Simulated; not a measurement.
Consider the strain energy of EuO, cell A over cell B. The value is E(A) − E(B), in meV per atom.

A: EuO (I4/mmm), 2 atoms in the cell, strained: lattice held at the given values; metallic (partly filled levels) with PBE; spin state with PBE: net moment 7.0 μB a cell, k-point mesh 10×10×10 on the run's own vectors.
```
CELL_PARAMETERS angstrom
      3.67608     0.00000     0.00000
      1.75719     3.22891     0.00000
      1.91889     1.14037     3.02083
ATOMIC_POSITIONS crystal
  Eu 0.00796 0.00796 0.99204
  O  0.50778 0.50778 0.49222
```

B: EuO (rock salt, Fm-3m), 2 atoms in the cell; metallic (partly filled levels) with PBE; spin state with PBE: net moment 6.9 μB a cell, k-point mesh 12×12×12 on the run's own vectors.
```
CELL_PARAMETERS angstrom
      0.00000     2.53079     2.53079
      2.53079     0.00000     2.53079
      2.53079     2.53079     0.00000
ATOMIC_POSITIONS crystal
  Eu 0.00000 0.00000 0.00000
  O  0.50000 0.50000 0.50000
```

Plane-wave PAW calculations with the program, its default PAW set, cutoff 420 eV. The structures are at rest with PBE, within the held lattices. Neutral cells; Fermi-Dirac smearing of at most 0.05 eV in the solids, energies taken to zero width. A dispersion term (D3(BJ), or D4 for r2SCAN) was computed beside these levels and is taken off wherever the name lacks it. Space groups of crystals are read within 0.01 Å. Nuclei at rest; no vibrational terms. The runs are scalar-relativistic, without spin-orbit coupling. Runs with 4f elements can settle in higher electronic states, so these values are less sure. No search over spin orders was made beyond those shown. Where moments are parallel, another order may lie lower.

Problem. What is the computed value (PBE)?

Solution. 51 meV/atom for A less B, so EuO (rock salt, Fm-3m) (B) lies lower.
